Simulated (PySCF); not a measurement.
CH6O2Si (SMILES CO[SiH2]O), singlet, geometry from GFN2-xTB, atoms displaced at random by about 0.08 Å a coordinate; PBE/6-31G, gradient by finite differences (PySCF).

Here is a job for PySCF.
```python
from pyscf import gto, scf, dft

mol = gto.Mole()
mol.atom = '''
    Si    0.382396   -0.556143   -0.187999
    O     1.871073   -0.282227    0.048570
    O    -0.484355    0.624956    0.307030
    C    -2.002610    0.793438    0.168411
    H     0.037127   -1.930767   -0.190814
    H     0.627946   -0.233895   -1.980102
    H     2.082030    0.448604    0.862338
    H    -2.046654    0.948991   -0.861539
    H    -2.549119   -0.391040    0.394363
    H    -2.243776    1.517486    0.957237
'''
mol.basis = '6-31g'
mol.charge = 0
mol.spin = 0
mol.verbose = 4
mol.build()

mf = dft.RKS(mol)
mf.xc = 'pbe'
mf.conv_tol = 1e-11
mf.kernel()
scan, done = mf.as_scanner(), []
scan.scf_summary = {}
def energy(d):
    c = mol.atom_coords()
    c[5, 2] += d
    e = scan(mol.set_geom_(c, unit='Bohr', inplace=False))
    done.append(scan.converged)
    return e
h = 0.05
fd = (energy(h) - energy(-h)) / (2 * h)
print('dE/dx =', fd)
```

Output, abridged:

```
PySCF version 2.14.0

[INPUT] verbose = 4
[INPUT] num. atoms = 10
[INPUT] num. electrons = 42
[INPUT] charge = 0
[INPUT] spin (= nelec alpha-beta = 2S) = 0
[INPUT] symmetry False subgroup None
[INPUT] Mole.unit = angstrom
[INPUT] Symbol           X                Y                Z      unit          X                Y                Z       unit  Magmom
[...]
nuclear repulsion = 183.437218526321
number of shells = 34
number of NR pGTOs = 136
number of NR cGTOs = 52
basis = 6-31g
ecp = {}

******** <class 'pyscf.dft.rks.RKS'> ********
method = RKS
initial guess = minao
damping factor = 0
level_shift factor = 0
DIIS = <class 'pyscf.scf.diis.CDIIS'>
diis_start_cycle = 1
diis_space = 8
diis_damp = 0
SCF conv_tol = 1e-11
SCF conv_tol_grad = None
SCF max_cycles = 50
direct_scf = True
direct_scf_tol = 1e-13
XC library pyscf.dft.libxc version 7.1.2
    S. Lehtola, C. Steigemann, M. J. T. Oliveira, and M. A. L. Marques,  SoftwareX 7, 1–5 (2018)
XC functionals = pbe
    J. P. Perdew, K. Burke, and M. Ernzerhof,  Phys. Rev. Lett. 77, 3865 (1996)
    J. P. Perdew, K. Burke, and M. Ernzerhof,  Phys. Rev. Lett. 78, 1396 (1997)
    J. P. Perdew, K. Burke, and M. Ernzerhof,  Phys. Rev. Lett. 77, 3865 (1996)
    J. P. Perdew, K. Burke, and M. Ernzerhof,  Phys. Rev. Lett. 78, 1396 (1997)
radial grids:
    Treutler-Ahlrichs [JCP 102, 346 (1995); DOI:10.1063/1.469408] (M4) radial grids

becke partition: Becke, JCP 88, 2547 (1988); DOI:10.1063/1.454033
pruning grids: <function nwchem_prune>
grids dens level: 3
symmetrized grids: False
atomic radii adjust function: <function treutler_atomic_radii_adjust>
small_rho_cutoff = 0
Set gradient conv threshold to 3.16228e-06
Initial guess from minao.
tot grids = 120312
init E= -481.41915396199
[...]
cycle= 1 E= -480.820365906679  delta_E= 0.599  |g|= 1.11  |ddm|= 2.82
[...]
cycle= 2 E= -479.583284636059  delta_E= 1.24  |g|= 2.59  |ddm|= 3.87
[...]
cycle= 3 E= -481.062892836645  delta_E= -1.48  |g|= 0.157  |ddm|= 3.26
[...]
cycle= 4 E= -481.06833842215  delta_E= -0.00545  |g|= 0.111  |ddm|= 0.419
[...]
cycle= 5 E= -481.072342664901  delta_E= -0.004  |g|= 0.0297  |ddm|= 0.158
[...]
cycle= 6 E= -481.072596690379  delta_E= -0.000254  |g|= 0.00909  |ddm|= 0.0404
[...]
cycle= 7 E= -481.072614187713  delta_E= -1.75e-05  |g|= 0.00368  |ddm|= 0.0127
[...]
cycle= 8 E= -481.072617047761  delta_E= -2.86e-06  |g|= 0.000968  |ddm|= 0.0047
[...]
cycle= 9 E= -481.072617393233  delta_E= -3.45e-07  |g|= 7.91e-05  |ddm|= 0.00182
[...]
cycle= 10 E= -481.072617394931  delta_E= -1.7e-09  |g|= 1.54e-05  |ddm|= 0.000167
[...]
cycle= 11 E= -481.072617395043  delta_E= -1.12e-10  |g|= 3.72e-06  |ddm|= 4.76e-05
[...]
cycle= 12 E= -481.072617395049  delta_E= -5.34e-12  |g|= 2.54e-07  |ddm|= 9.42e-06
[...]
Extra cycle  E= -481.072617395049  delta_E= 1.14e-13  |g|= 1.72e-07  |ddm|= 8.68e-07
converged SCF energy = -481.072617395049
Create scanner for <class 'pyscf.dft.rks.RKS'>

WARN: Mole.unit (angstrom) is changed to Bohr

New geometry
   1 Si     0.382396000000  -0.556143000000  -0.187999000000 AA    0.722623711129  -1.050957956094  -0.355266621692 Bohr
   2 O      1.871073000000  -0.282227000000   0.048570000000 AA    3.535815529068  -0.533331734958   0.091783997870 Bohr
   3 O     -0.484355000000   0.624956000000   0.307030000000 AA   -0.915298297064   1.180995679904   0.580202612025 Bohr
   4 C     -2.002610000000   0.793438000000   0.168411000000 AA   -3.784384434315   1.499380516823   0.318250666364 Bohr
   5 H      0.037127000000  -1.930767000000  -0.190814000000 AA    0.070159861827  -3.648620840348  -0.360586200733 Bohr
   6 H      0.627946000000  -0.233895000000  -1.953643139454 AA    1.186645961016  -0.441997491905  -3.691850478704 Bohr
   7 H      2.082030000000   0.448604000000   0.862338000000 AA    3.934466483128   0.847738698384   1.629582646805 Bohr
   8 H     -2.046654000000   0.948991000000  -0.861539000000 AA   -3.867615531746   1.793333084677  -1.628072755632 Bohr
[...]
[...]
cycle= 7 E= -481.074300031835  delta_E= -1.08e-09  |g|= 1.2e-05  |ddm|= 9.06e-05
[...]
cycle= 8 E= -481.074300031877  delta_E= -4.18e-11  |g|= 2.8e-06  |ddm|= 1.63e-05
[...]
cycle= 9 E= -481.074300031877  delta_E= -6.82e-13  |g|= 2.64e-07  |ddm|= 4.7e-06
[...]
Extra cycle  E= -481.074300031877  delta_E= 1.14e-13  |g|= 4.4e-07  |ddm|= 1.06e-06
converged SCF energy = -481.074300031877

WARN: Mole.unit (angstrom) is changed to Bohr

New geometry
   1 Si     0.382396000000  -0.556143000000  -0.187999000000 AA    0.722623711129  -1.050957956094  -0.355266621692 Bohr
   2 O      1.871073000000  -0.282227000000   0.048570000000 AA    3.535815529068  -0.533331734958   0.091783997870 Bohr
   3 O     -0.484355000000   0.624956000000   0.307030000000 AA   -0.915298297064   1.180995679904   0.580202612025 Bohr
   4 C     -2.002610000000   0.793438000000   0.168411000000 AA   -3.784384434315   1.499380516823   0.318250666364 Bohr
   5 H      0.037127000000  -1.930767000000  -0.190814000000 AA    0.070159861827  -3.648620840348  -0.360586200733 Bohr
   6 H      0.627946000000  -0.233895000000  -2.006560860546 AA    1.186645961016  -0.441997491905  -3.791850478704 Bohr
   7 H      2.082030000000   0.448604000000   0.862338000000 AA    3.934466483128   0.847738698384   1.629582646805 Bohr
   8 H     -2.046654000000   0.948991000000  -0.861539000000 AA   -3.867615531746   1.793333084677  -1.628072755632 Bohr
   9 H     -2.549119000000  -0.391040000000   0.394363000000 AA   -4.817136768925  -0.738958503750   0.745238063662 Bohr
  10 H     -2.243776000000   1.517486000000   0.957237000000 AA   -4.240122124872   2.867632937862   1.808915766300 Bohr

******** <class 'pyscf.scf.hf.RKS_Scanner'> ********
method = RKS_Scanner
initial guess = minao
damping factor = 0
level_shift factor = 0
DIIS = <class 'pyscf.scf.diis.CDIIS'>
diis_start_cycle = 1
diis_space = 8
diis_damp = 0
SCF conv_tol = 1e-11
SCF conv_tol_grad = None
SCF max_cycles = 50
direct_scf = True
direct_scf_tol = 1e-13
XC library pyscf.dft.libxc version 7.1.2
    S. Lehtola, C. Steigemann, M. J. T. Oliveira, and M. A. L. Marques,  SoftwareX 7, 1–5 (2018)
XC functionals = pbe
    J. P. Perdew, K. Burke, and M. Ernzerhof,  Phys. Rev. Lett. 77, 3865 (1996)
    J. P. Perdew, K. Burke, and M. Ernzerhof,  Phys. Rev. Lett. 78, 1396 (1997)
    J. P. Perdew, K. Burke, and M. Ernzerhof,  Phys. Rev. Lett. 77, 3865 (1996)
    J. P. Perdew, K. Burke, and M. Ernzerhof,  Phys. Rev. Lett. 78, 1396 (1997)
radial grids:
    Treutler-Ahlrichs [JCP 102, 346 (1995); DOI:10.1063/1.469408] (M4) radial grids

becke partition: Becke, JCP 88, 2547 (1988); DOI:10.1063/1.454033
pruning grids: <function nwchem_prune>
grids dens level: 3
symmetrized grids: False
atomic radii adjust function: <function treutler_atomic_radii_adjust>
small_rho_cutoff = 0
Set gradient conv threshold to 3.16228e-06
tot grids = 120312
init E= -481.066117324142
[...]
cycle= 1 E= -481.07075975076  delta_E= -0.00464  |g|= 0.0128  |ddm|= 0.0505
[...]
cycle= 2 E= -481.070714075935  delta_E= 4.57e-05  |g|= 0.0198  |ddm|= 0.064
[...]
cycle= 3 E= -481.070832948971  delta_E= -0.000119  |g|= 0.00563  |ddm|= 0.031
[...]
cycle= 4 E= -481.070840614836  delta_E= -7.67e-06  |g|= 0.000934  |ddm|= 0.00806
[...]
cycle= 5 E= -481.070840878738  delta_E= -2.64e-07  |g|= 0.000354  |ddm|= 0.00149
[...]
cycle= 6 E= -481.070840900348  delta_E= -2.16e-08  |g|= 0.000146  |ddm|= 0.000472
[...]
cycle= 7 E= -481.070840905864  delta_E= -5.52e-09  |g|= 2.32e-05  |ddm|= 0.000201
[...]
cycle= 8 E= -481.070840906014  delta_E= -1.5e-10  |g|= 6.46e-06  |ddm|= 3.19e-05
[...]
cycle= 9 E= -481.070840906029  delta_E= -1.49e-11  |g|= 5.5e-07  |ddm|= 1.04e-05
[...]
cycle= 10 E= -481.070840906028  delta_E= 1.25e-12  |g|= 1.43e-07  |ddm|= 1.39e-06
[...]
Extra cycle  E= -481.07084090603  delta_E= -1.82e-12  |g|= 1.53e-07  |ddm|= 6.45e-07
converged SCF energy = -481.07084090603
dE/dx = -0.03459125847825817
```
